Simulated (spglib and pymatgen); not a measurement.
```yaml
crystal:
  lattice:
    - [6.52608, 0.00000, 0.00000]
    - [-3.26304, 5.65175, 0.00000]
    - [0.00000, 0.00000, 10.16364]
  atoms:
    - { symbol: K, position: [0.33333, 0.66667, 0.43280] }
    - { symbol: K, position: [0.66667, 0.33333, 0.56720] }
    - { symbol: K, position: [0.66667, 0.33333, 0.93280] }
    - { symbol: K, position: [0.33333, 0.66667, 0.06720] }
    - { symbol: Sn, position: [0.00000, 0.00000, 0.50000] }
    - { symbol: Sn, position: [0.00000, 0.00000, 0.00000] }
    - { symbol: Sn, position: [0.83237, 0.16763, 0.25000] }
    - { symbol: Sn, position: [0.16763, 0.83237, 0.75000] }
    - { symbol: Sn, position: [0.66474, 0.83237, 0.75000] }
    - { symbol: Sn, position: [0.33526, 0.16763, 0.25000] }
    - { symbol: Sn, position: [0.83237, 0.66474, 0.25000] }
    - { symbol: Sn, position: [0.16763, 0.33526, 0.75000] }
```

Give the reciprocal lattice vectors (with 2π) and the volume of the Brillouin zone.

rows in 1/Å:
```
0.9628  0.5559  0.0000
0.0000  1.1117  0.0000
0.0000  0.0000  0.6182
```

Zone volume 0.6617 Å⁻³.

How many irreducible k-points remain of a Γ-centred 12×12×6 mesh, with time reversal?

76 of 864.

Coordinates from mp-1103373 of the Materials Project (computed, not measured). Worked out with spglib and pymatgen to 0.01 Å.
